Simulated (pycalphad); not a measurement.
Computed with pycalphad from the COST 507 light-alloy database (1999), at 1 atm. The data set is of 1999 and partly superseded. Phase fractions are per mole of atoms. Diffusion is slow at the low end, where real alloys seldom reach equilibrium.

### Question
Give the equilibrium state of Ce-10.87Al (at.%) at 647 °C.

### Answer
```
T = 920.00 K, P = 101325 Pa, N = 1 mol of atoms
G = -80574 J/mol, H = 15356 J/mol, S = 104.27 J/(mol K)  (SER reference)
chemical potentials (J/mol): Ce -76044, Al -117724
phase             fraction      x(Ce)      x(Al)
LIQUID              0.9978     0.8911     0.1089
FCC_A1              0.0022     1.0000   1.74e-09
```

### Question
Give the equilibrium state of Ce-10.87Al (at.%) at 167 °C.

### Answer
```
T = 440.00 K, P = 101325 Pa, N = 1 mol of atoms
G = -38955 J/mol, H = -7038 J/mol, S = 72.54 J/(mol K)  (SER reference)
chemical potentials (J/mol): Ce -31368, Al -101167
phase             fraction      x(Ce)      x(Al)
FCC_A1              0.5652     1.0000      1e-14
AL_CEND3L           0.4348     0.7500     0.2500
```

Database names, with the compositions (at.%) that they take in these runs: AL_CEND3L: Ce 75 Al 25. FCC_A1 is fcc.
